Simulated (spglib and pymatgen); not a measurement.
## Cs2TlAgBr6: a form to analyse

Space group Fm-3m (No. 225); a = 11.148 Å, b = 11.148 Å, c = 11.148 Å, α = 90.00°, β = 90.00°, γ = 90.00°

| atom | site | symmetry | x | y | z |
|---|---|---|---|---|---|
| Cs | 8c | -43m | 0.2500 | 0.2500 | 0.2500 |
| Tl | 4a | m-3m | 0.0000 | 0.0000 | 0.0000 |
| Ag | 4b | m-3m | 0.5000 | 0.5000 | 0.5000 |
| Br | 24e | 4m.m | 0.0000 | 0.0000 | 0.2515 |

Problem. List the strongest reflections for neutron radiation (λ = 1.5401 Å).

Solution. Simulated powder pattern, neutron, λ = 1.5401 Å (kinematic, ideal powder, no thermal factors, coherent scattering alone; the 30 strongest lines at most, above 1 %, up to 2θ = 90°):

```
2θ (°)  I/Imax (%)             hkl
------  ----------  --------------
15.88           26           (200)
22.53           12           (220)
26.49          1.1           (311)
27.69           52           (222)
32.08           96           (400)
35.99           21           (420)
39.56          8.5           (422)
46.00          100           (440)
48.97           16     (442)+(600)
51.81          5.3           (620)
54.54           47           (622)
57.18           47           (444)
59.75          9.1           (640)
62.25          8.0           (642)
67.09           28           (800)
69.44           15     (644)+(820)
71.76          4.9     (822)+(660)
74.05           30           (662)
76.31           94           (840)
78.55           12           (842)
80.78          2.9           (664)
85.18           83           (844)
87.38          7.1  (860)+(10 0 0)
89.56          7.8  (862)+(10 2 0)
```

Structure: Materials Project mp-1113444, relaxed with DFT. Analysis: spglib and pymatgen, 0.01 Å.
